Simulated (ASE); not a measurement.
AlN (wurtzite), cell Al48N48, begun in the crystal structure [in the run: it stayed crystalline; mean temperature 299 K (target 300 K); density 3.19 g/cm³, volume +2 % from the start crystal's]. 

Q: Sketch as numbers the mass-weighted velocity spectrum (vibrational or phonon density of states, unit area over THz) that the machine-learned potential CHGNet 0.3.0 (ASE) gives.

A: 
```
f (THz)  total     Al      N
-------  -----  -----  -----
0.5      0.000  0.000  0.000
1.9      0.000  0.000  0.000
3.3      0.013  0.009  0.004
4.6      0.033  0.024  0.010
6.0      0.082  0.061  0.021
7.3      0.065  0.049  0.015
8.7      0.044  0.035  0.009
10.1     0.031  0.025  0.006
11.4     0.034  0.028  0.006
12.8     0.052  0.046  0.005
14.2     0.029  0.025  0.003
15.5     0.089  0.025  0.064
16.9      0.12  0.028  0.096
18.2     0.060  0.004  0.055
19.6     0.026  0.003  0.024
21.0     0.032  0.007  0.025
22.3     0.015  0.004  0.011
23.7     0.003  0.001  0.002
25.0     0.001  0.000  0.000
26.4     0.000  0.000  0.000
```
Each row is the mean over a bin 1.4 THz wide; the run resolves 1.3 THz. So small a cell holds few wavevectors, so the spectrum is spikier than the bulk's.
